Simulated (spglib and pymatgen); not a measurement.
Space group C2/c (No. 15); a = 13.578 Å, b = 6.281 Å, c = 6.141 Å, α = 90.00°, β = 104.75°, γ = 90.00°

```json
[
 {"atom": "La", "site": "8f", "symmetry": "1", "x": "0.1003", "y": "0.2150", "z": "0.5755"},
 {"atom": "C", "site": "8f", "symmetry": "1", "x": "0.1526", "y": "0.2738", "z": "0.1115"},
 {"atom": "N", "site": "8f", "symmetry": "1", "x": "0.4078", "y": "0.1172", "z": "0.0310"},
 {"atom": "N", "site": "8f", "symmetry": "1", "x": "0.2085", "y": "0.1587", "z": "0.2536"},
 {"atom": "O", "site": "4e", "symmetry": "2", "x": "0.0000", "y": "0.0261", "z": "0.2500"}
]
```

Task: List all atoms of the conventional cell.

Result: 36 atoms, in fractional coordinates:

```json
[
 {"atom": "La", "x": "0.1003", "y": "0.2150", "z": "0.5755"},
 {"atom": "La", "x": "0.1003", "y": "0.7850", "z": "0.0755"},
 {"atom": "La", "x": "0.3997", "y": "0.2850", "z": "0.4245"},
 {"atom": "La", "x": "0.3997", "y": "0.7150", "z": "0.9245"},
 {"atom": "La", "x": "0.6003", "y": "0.2850", "z": "0.0755"},
 {"atom": "La", "x": "0.6003", "y": "0.7150", "z": "0.5755"},
 {"atom": "La", "x": "0.8997", "y": "0.2150", "z": "0.9245"},
 {"atom": "La", "x": "0.8997", "y": "0.7850", "z": "0.4245"},
 {"atom": "C", "x": "0.1526", "y": "0.2738", "z": "0.1115"},
 {"atom": "C", "x": "0.1526", "y": "0.7262", "z": "0.6115"},
 {"atom": "C", "x": "0.3474", "y": "0.2262", "z": "0.8885"},
 {"atom": "C", "x": "0.3474", "y": "0.7738", "z": "0.3885"},
 {"atom": "C", "x": "0.6526", "y": "0.2262", "z": "0.6115"},
 {"atom": "C", "x": "0.6526", "y": "0.7738", "z": "0.1115"},
 {"atom": "C", "x": "0.8474", "y": "0.2738", "z": "0.3885"},
 {"atom": "C", "x": "0.8474", "y": "0.7262", "z": "0.8885"},
 {"atom": "N", "x": "0.0922", "y": "0.3828", "z": "0.9690"},
 {"atom": "N", "x": "0.0922", "y": "0.6172", "z": "0.4690"},
 {"atom": "N", "x": "0.4078", "y": "0.1172", "z": "0.0310"},
 {"atom": "N", "x": "0.4078", "y": "0.8828", "z": "0.5310"},
 {"atom": "N", "x": "0.5922", "y": "0.1172", "z": "0.4690"},
 {"atom": "N", "x": "0.5922", "y": "0.8828", "z": "0.9690"},
 {"atom": "N", "x": "0.9078", "y": "0.3828", "z": "0.5310"},
 {"atom": "N", "x": "0.9078", "y": "0.6172", "z": "0.0310"},
 {"atom": "N", "x": "0.2085", "y": "0.1587", "z": "0.2536"},
 {"atom": "N", "x": "0.2085", "y": "0.8413", "z": "0.7536"},
 {"atom": "N", "x": "0.2915", "y": "0.3413", "z": "0.7464"},
 {"atom": "N", "x": "0.2915", "y": "0.6587", "z": "0.2464"},
 {"atom": "N", "x": "0.7085", "y": "0.3413", "z": "0.7536"},
 {"atom": "N", "x": "0.7085", "y": "0.6587", "z": "0.2536"},
 {"atom": "N", "x": "0.7915", "y": "0.1587", "z": "0.2464"},
 {"atom": "N", "x": "0.7915", "y": "0.8413", "z": "0.7464"},
 {"atom": "O", "x": "0.0000", "y": "0.0261", "z": "0.2500"},
 {"atom": "O", "x": "0.0000", "y": "0.9739", "z": "0.7500"},
 {"atom": "O", "x": "0.5000", "y": "0.4739", "z": "0.7500"},
 {"atom": "O", "x": "0.5000", "y": "0.5261", "z": "0.2500"}
]
```

The structure is the DFT-relaxed one (GGA, GGA+U or r2SCAN) of Materials Project entry mp-560490. By spglib and pymatgen, symprec 0.01 Å.
